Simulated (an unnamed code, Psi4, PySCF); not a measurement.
C2H2 (SMILES [C]=C), singlet, at a GFN2-xTB geometry. Base run: MP2/def2-SVPD run with PySCF.

The PySCF input:
```python
from pyscf import gto, scf, mp

mol = gto.M(
    atom='''
C    -0.42358987    0.04211197    0.18653528
C     0.74588654   -0.07415368   -0.32846431
H    -0.65829888    0.73527653    0.98225098
H    -1.27548111   -0.54302623   -0.13067682
''',
    basis='def2-svpd',
    verbose=4,
)

mf = scf.RHF(mol)
mf.kernel()

pt = mp.MP2(mf)
pt.kernel()
print('E(MP2) = %.10f' % pt.e_tot)
```

The same geometry, method and basis name were run in the unnamed code and Psi4 and PySCF, at each program's defaults and at the settings that a row names. The base is PySCF at its defaults. Differences at the defaults can come from grids, fitting, cores and function types together.

```tsv
code and settings	ΔE vs base (µEh)	basis functions	E (Eh)	SCF cycles
PySCF, defaults (exact integrals, spherical functions, all electrons correlated)	0.0	56	-76.95185	10
Psi4, defaults (density fitting with its default set, spherical functions, all electrons correlated)	…	56	…	10
unnamed code, defaults (factorised integrals, spherical functions, frozen core)	5973	56	-76.94588	-
PySCF, frozen core	5972	56	-76.94588	10
Psi4, exact integrals, spherical functions, frozen core	5972	56	-76.94588	10
unnamed code, high accuracy, frozen core	5972	56	-76.94588	-
```

Problem. What belongs in the gaps?

Solution. 
- Psi4, defaults (density fitting with its default set, spherical functions, all electrons correlated), ΔE vs base (µEh): 109
- Psi4, defaults (density fitting with its default set, spherical functions, all electrons correlated), E (Eh): -76.95174
